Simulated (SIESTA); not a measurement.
SIESTA 5.4.2, DFT, PBE, numerical atomic orbitals DZP, PseudoDojo PBE standard norm-conserving (rewritten from UPF to PSML): Cd4TeSe3, long cell, atoms displaced (from the phase in space group 25, mp-1226768) (Se12Cd16Te4), 32 atoms. Basis and mesh were picked for this test and aren't claimed converged.

```json
{
 "cell": "4.47, 8.96, 25.07 Å; 90, 90, 90°",
 "distance_to_the_nearest_atom": "2.61 to 2.80 Å",
 "task": "scf",
 "k mesh": "4×2×1",
 "PAO.BasisSize": "DZP",
 "PAO.EnergyShift": "0.01 Ry",
 "MeshCutoff": "300 Ry",
 "ElectronicTemperature": "300 K",
 "MaxSCFIterations": "200",
 "SCF.DM.Tolerance": "0.0001",
 "Diag.ParallelOverK": "true",
 "SolutionMethod": "diagon (default)",
 "Diag.Algorithm": "Divide-and-Conquer (default)",
 "SCF.H.Tolerance": "0.001 eV (default)",
 "k-points": "6",
 "basis_orbitals": "592",
 "electrons": "576",
 "real_space_mesh": "48×96×270"
}
```

Settings of this run: SCF.Mixer.Method = Pulay, SCF.Mixer.Weight = 0.02, SCF.Mixer.History = 6, SCF.Mixer.Variant = stable, SCF.Mix = Hamiltonian, SCF.Mix.First = true; 2 ranks.

| iteration | FreeEng (eV) | dDmax | dHmax (eV) |
|---|---|---|---|
| 1 | -127256.604361 | 1.386645 | 13.111753 |
| 2 | -127261.249548 | 0.021115 | 12.415474 |
| 3 | -127300.657233 | 0.378044 | 1.938105 |
| 4 | -127298.872932 | 0.070387 | 3.715422 |
| 5 | -127299.989000 | 0.031934 | 2.501836 |
| 6 | -127300.659494 | 0.049181 | 2.489200 |
| 7 | -127300.898254 | 0.060289 | 1.200083 |
| 8 | -127300.924623 | 0.010518 | 0.622384 |
| 9 | -127300.977646 | 0.011411 | 0.245935 |
| 10 | -127300.987241 | 0.009122 | 0.090151 |
| 11 | -127300.988978 | 0.002910 | 0.042235 |
| 12 | -127300.989170 | 0.000900 | 0.012955 |
| 13 | -127300.989198 | 0.000173 | 0.014366 |
| 14 | -127300.989202 | 0.000055 | 0.014317 |
| 15 | -127300.989207 | 0.000041 | 0.012450 |
| 16 | -127300.989215 | 0.000059 | 0.010853 |
| 17 | -127300.989209 | 0.000174 | 0.005936 |
| 18 | -127300.989212 | 0.000027 | 0.005530 |
| 19 | -127300.989225 | 0.000096 | 0.005417 |
| 20 | -127300.989239 | 0.000198 | 0.006042 |
| 21 | -127300.989239 | 0.000017 | 0.005576 |
| 22 | -127300.989240 | 0.000040 | 0.003996 |
| 23 | -127300.989240 | 0.000028 | 0.003176 |
| 24 | -127300.989241 | 0.000075 | 0.001745 |
| 25 | -127300.989241 | 0.000015 | 0.001618 |
| 26 | -127300.989241 | 0.000023 | 0.001301 |
| 27 | -127300.989241 | 0.000039 | 0.000798 |

It converged after 27 SCF iterations.

The cycle is slow. Which setting should be changed?

This is not unique; one that fits is SCF.Mixer.Weight = 0.25 (11 SCF iterations) or SCF.Mixer.Weight = 0.35 (11 SCF iterations) or SCF.Mixer.Weight = 0.15 (13 SCF iterations) or SCF.Mixer.Weight = 0.8 (14 SCF iterations), all else kept. The other changes of this size gave: SCF.Mixer.Weight = 0.01 (24). The first change moves the result by: energy under 0.001 meV/atom, forces (largest component) 0.18 meV/Å, pressure under 0.001 GPa. Counts are of single runs.
